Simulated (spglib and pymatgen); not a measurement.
**Tb₂Co₃Si₅ structure problem**

Space group Ibam (No. 72); a = 9.5973 Å, b = 11.3213 Å, c = 5.5514 Å, α = β = γ = 90.00°

| atom | site | symmetry | x | y | z |
|---|---|---|---|---|---|
| Tb | 8j | ..m | 0.2664 | 0.1340 | 0.0000 |
| Co | 4a | 222 | 0.0000 | 0.0000 | 0.2500 |
| Co | 8j | ..m | 0.1079 | 0.3617 | 0.0000 |
| Si | 4b | 222 | 0.0000 | 0.5000 | 0.2500 |
| Si | 8g | .2. | 0.0000 | 0.2270 | 0.2500 |
| Si | 8j | ..m | 0.3425 | 0.3993 | 0.0000 |

### Question
Compute the powder pattern for Ag Kα radiation (λ = 0.560885 Å).

### Answer
Simulated powder pattern, Ag Kα, λ = 0.560885 Å (kinematic, ideal powder, no thermal factors, no anomalous dispersion; the 30 strongest lines at most, above 1 %, up to 2θ = 30°):

```
2θ (°)  d (Å)  I/Imax (%)          hkl
------  -----  ----------  -----------
6.70    4.799          15        (200)
8.78    3.663          51        (121)
9.16    3.512         7.9        (130)
11.37   2.830          22        (040)
11.60   2.776          23        (002)
12.41   2.595         6.4        (112)
12.94   2.489         100        (321)
13.21   2.438          54  (240)+(141)
13.41   2.403          53        (202)
13.42   2.399          11        (400)
14.91   2.162         9.8        (411)
16.27   1.982          57        (042)
16.96   1.902         5.3        (431)
17.61   1.832         6.6        (242)
18.38   1.756         9.3  (161)+(260)
18.66   1.730         8.2        (123)
18.69   1.728          27        (521)
20.72   1.560          23        (361)
20.97   1.541          26        (323)
21.15   1.528          12        (442)
21.22   1.523         5.7        (611)
22.86   1.415         7.4        (080)
23.24   1.393         9.2        (640)
23.32   1.388          11        (004)
23.35   1.386         9.6        (602)
24.77   1.308         9.3        (561)
24.98   1.297          11        (523)
26.55   1.221          11        (363)
26.59   1.219          10        (282)
26.89   1.206          13        (244)
```

The structure is the DFT-relaxed one (GGA, GGA+U or r2SCAN) of Materials Project entry mp-1106079. (spglib and pymatgen; tolerance 0.01 Å.)
